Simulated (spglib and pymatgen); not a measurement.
**CaIn4Ir in Pmma**

Space group Pmma (No. 51); a = 8.7275 Å, b = 4.2681 Å, c = 7.4925 Å, α = β = γ = 90.00°

| atom | site | symmetry | x | y | z |
|---|---|---|---|---|---|
| Ca | 2e | mm2 | 0.2500 | 0.0000 | 0.4016 |
| In | 2a | .2/m. | 0.0000 | 0.0000 | 0.0000 |
| In | 4j | .m. | 0.0649 | 0.5000 | 0.6860 |
| In | 2f | mm2 | 0.2500 | 0.5000 | 0.0673 |
| Ir | 2e | mm2 | 0.7500 | 0.0000 | 0.1939 |

**Question.** Describe the stacking of atomic layers parallel to (110) and the surface mesh of an ideal cut.

**Answer.** Surface mesh 7.492 Å × 9.715 Å, angle 90.0°, area 72.79 Å². The stacking repeats (up to a lateral shift) every 3.834 Å. Layers (atoms within 0.1 Å grouped), per mesh:

```
layer  height (Å)     atoms  gap to next (Å)
-----  ----------  --------  ---------------
1            0.00        In             0.25
2            0.25        In             0.25
3            0.50        In             0.71
4            1.21  Ca In Ir             0.71
5            1.92        In             0.25
6            2.17        In             0.25
7            2.42        In             0.71
8            3.12  Ca Ir In             0.71
```

The structure is the DFT-relaxed one (GGA, GGA+U or r2SCAN) of Materials Project entry mp-20838. By spglib and pymatgen, symprec 0.01 Å.
